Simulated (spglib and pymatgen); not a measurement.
# RbCu2Br3 in Cmcm

Space group Cmcm (No. 63); a = 10.1477 Å, b = 12.8400 Å, c = 5.2015 Å, α = 90.00°, β = 90.00°, γ = 90.00°

```tsv
atom	site	symmetry	x	y	z
Rb	4c	m2m	0.0000	0.2998	0.2500
Cu	8e	2..	0.1719	0.0000	0.0000
Br	8g	..m	0.2892	0.1287	0.2500
Br	4c	m2m	0.0000	0.1079	0.7500
```

Problem. Decompose the zone-centre vibrations into irreducible representations and say which are IR or Raman active.

Solution. Point group mmm, 12 atoms in the primitive cell, 36 modes. Γ = 5Ag + 6B1g + 3B2g + 4B3g + 2Au + 5B1u + 6B2u + 5B3u. Acoustic: B1u + B2u + B3u. IR active: 4B1u + 5B2u + 4B3u. Raman active: 5Ag + 6B1g + 3B2g + 4B3g. Silent: 2Au. (Labels as in phonopy's character tables, standard setting.)

Structure: Materials Project mp-567644, relaxed with DFT. Analysis: spglib and pymatgen, 0.01 Å.
